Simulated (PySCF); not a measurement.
C3H12AlN, singlet, GFN2-xTB optimised geometry.

```
17

Al    -0.59    -0.74     0.00
C     -1.54    -1.13     1.72
H     -1.10    -0.64     2.60
H     -1.52    -2.20     1.95
H     -2.60    -0.86     1.72
C      1.41    -0.74     0.00
H      1.86    -0.27     0.89
H      1.86    -0.24    -0.87
H      1.81    -1.76    -0.02
C     -1.54    -1.14    -1.72
H     -1.54    -2.21    -1.93
H     -1.08    -0.67    -2.60
H     -2.60    -0.84    -1.73
N     -0.87     1.35     0.00
H     -0.45     1.76    -0.83
H     -0.44     1.76     0.82
H     -1.86     1.57     0.01
```

Density from PBE0/def2-SVP (PySCF) at that geometry.

Minimum of the electron density along straight lines between bonded atoms, close to the bond critical point (lines longer than 1.1 times the sum of covalent radii, or with two minima, are not listed):

| bond | length / Å | ρ at the minimum / e bohr⁻³ | ∇²ρ there / e bohr⁻⁵ | position (fraction from the first atom) |
|---|---|---|---|---|
| Al1–C2 | 2.005 | 0.075 | 0.31 | 0.40 |
| C2–H3 | 1.096 | 0.262 | -0.88 | 0.61 |
| C2–H4 | 1.095 | 0.263 | -0.89 | 0.62 |
| C2–H5 | 1.096 | 0.262 | -0.88 | 0.61 |
| Al1–C6 | 2.005 | 0.075 | 0.31 | 0.40 |
| C6–H7 | 1.096 | 0.262 | -0.88 | 0.61 |
| C6–H8 | 1.096 | 0.262 | -0.88 | 0.61 |
| C6–H9 | 1.095 | 0.263 | -0.89 | 0.62 |
| Al1–C10 | 2.005 | 0.075 | 0.31 | 0.40 |
| C10–H11 | 1.095 | 0.263 | -0.89 | 0.62 |
| C10–H12 | 1.096 | 0.262 | -0.88 | 0.61 |
| C10–H13 | 1.096 | 0.262 | -0.88 | 0.61 |
| Al1–N14 | 2.111 | ___ | 0.25 | 0.40 |
| N14–H15 | 1.014 | 0.332 | -1.60 | 0.77 |
| N14–H16 | 1.014 | 0.332 | -1.60 | 0.77 |
| N14–H17 | 1.014 | 0.332 | -1.60 | 0.77 |

Problem. Fill in the missing entries.

Solution. 
- Al1–N14, ρ at the minimum / e bohr⁻³: 0.043
